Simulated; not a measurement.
# Cost against accuracy: kpoints.mp_grid.grid for CaSe (F-43m, 2 atoms in the cell)

```yaml
crystal:
  lattice:
    - [0.00000, 3.30000, 3.30000]
    - [3.30000, 0.00000, 3.30000]
    - [3.30000, 3.30000, 0.00000]
  atoms:
    - { symbol: Ca, position: [0.00000, 0.00000, 0.00000] }
    - { symbol: Se, position: [0.75000, 0.75000, 0.75000] }
```

Computed with HSE06, default PAW files made with PBE (plane waves).

Base settings: basis.ecutwfc = 420 eV; kpoints.mp_grid.grid = 5 5 5; hamiltonian.xc = hse06; hamiltonian.pseudopotentials = {kind: paw} (the program's default PAW files); scf.occupations.method = fixed.

Misses are taken against the tightest run, 6 6 6, which need not be fully converged itself. The energy is the free energy per atom.

Core times come from one kind of shared machine and are given to one figure; runs under 30 s give none.

The starting cell comes from a database of computed structures (which also holds hypothetical and non-ambient phases and stackings), without a prior relaxation at this level. The program's pressure includes its estimate of the finite-basis (Pulay) stress.

```csv
kpoints.mp_grid.grid,energy less reference (meV/atom),pressure less reference (GPa),core time / reference (rough)
2 2 2,100.01,0.49,–
3 3 3,5.94,0.03,–
4 4 4,0.55,0.00,0.4
5 5 5,0.06,0.00,0.6
6 6 6,0.00,0.00,1
```

Coarsest setting among those run that, with all tighter ones, holds the energy within 5 meV/atom of the reference: 4 4 4, off by 0.55 meV/atom; it needs about 0.4 of the reference's time.

Keys are those of the program.
